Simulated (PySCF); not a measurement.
Gas-phase reaction: GeH2 + H2 → GeH4

Method: PySCF energies plus ideal-gas RRHO corrections (1 bar). † marks an energy on the PBE0/def2-TZVP geometry and frequencies; other levels use their own. MP2 freezes the core. 6-31G* has spherical d functions here. All species are closed-shell singlets. B3LYP is the form with VWN-RPA correlation. Ge: all electrons, no relativistic terms. GeH2: computed as isolated molecules; such fragments, hydroxides, amides, oligomers or adducts are transient or little studied in the gas. MP2 isn't extrapolated to the basis-set limit.

```json
[
 {"level": "B3LYP/6-31G*", "ΔH°(298 K), kJ": "___"},
 {"level": "HF/6-31G*", "ΔH°(298 K), kJ": "-169"},
 {"level": "MP2/def2-TZVPP†", "ΔH°(298 K), kJ": "___"},
 {"level": "PBE/def2-SVP", "ΔH°(298 K), kJ": "-178"},
 {"level": "PBE/def2-TZVP†", "ΔH°(298 K), kJ": "___"},
 {"level": "PBE0/def2-SVP†", "ΔH°(298 K), kJ": "-191"},
 {"level": "ωB97X-V/def2-TZVP†", "ΔH°(298 K), kJ": "-183"}
]
```

Task: Some entries are withheld; supply them.

Result: 
- B3LYP/6-31G*, ΔH°(298 K), kJ: -153
- MP2/def2-TZVPP†, ΔH°(298 K), kJ: -190
- PBE/def2-TZVP†, ΔH°(298 K), kJ: -168
